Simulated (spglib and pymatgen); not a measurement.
Space group P-62m (No. 189); a = b = 7.5148 Å, c = 4.0180 Å, α = β = 90.00°, γ = 120.00°

```csv
atom,site,symmetry,x,y,z
Sm,3g,m2m,0.4128,0.4128,0.5000
In,3f,m2m,0.0000,0.2491,0.0000
Cu,2c,-6..,0.3333,0.6667,0.0000
Cu,1b,-62m,0.0000,0.0000,0.5000
```

Problem. List the spots of the zero-order Laue zone for the beam along [010].

Solution. one of each Friedel pair, out to 0.77 1/Å (kinematic intensities, thin crystal, no double diffraction; above 0.5 % of the strongest):

```json
[
 {"hkl": "101", "g (1/Å)": "0.292", "d (Å)": "3.419", "I (%)": "1.7"},
 {"hkl": "1 0 -1", "g (1/Å)": "0.292", "d (Å)": "3.419", "I (%)": "1.7"},
 {"hkl": "200", "g (1/Å)": "0.307", "d (Å)": "3.254", "I (%)": "5.2"},
 {"hkl": "201", "g (1/Å)": "0.395", "d (Å)": "2.529", "I (%)": "41"},
 {"hkl": "2 0 -1", "g (1/Å)": "0.395", "d (Å)": "2.529", "I (%)": "41"},
 {"hkl": "300", "g (1/Å)": "0.461", "d (Å)": "2.169", "I (%)": "27"},
 {"hkl": "002", "g (1/Å)": "0.498", "d (Å)": "2.009", "I (%)": "100"},
 {"hkl": "202", "g (1/Å)": "0.585", "d (Å)": "1.709", "I (%)": "1.8"},
 {"hkl": "2 0 -2", "g (1/Å)": "0.585", "d (Å)": "1.709", "I (%)": "1.8"},
 {"hkl": "400", "g (1/Å)": "0.615", "d (Å)": "1.627", "I (%)": "7.6"},
 {"hkl": "401", "g (1/Å)": "0.663", "d (Å)": "1.508", "I (%)": "3.2"},
 {"hkl": "4 0 -1", "g (1/Å)": "0.663", "d (Å)": "1.508", "I (%)": "3.2"},
 {"hkl": "302", "g (1/Å)": "0.678", "d (Å)": "1.474", "I (%)": "14"},
 {"hkl": "3 0 -2", "g (1/Å)": "0.678", "d (Å)": "1.474", "I (%)": "14"},
 {"hkl": "500", "g (1/Å)": "0.768", "d (Å)": "1.302", "I (%)": "12"}
]
```

Coordinates from mp-1179530 of the Materials Project (computed, not measured). By spglib and pymatgen, symprec 0.01 Å.
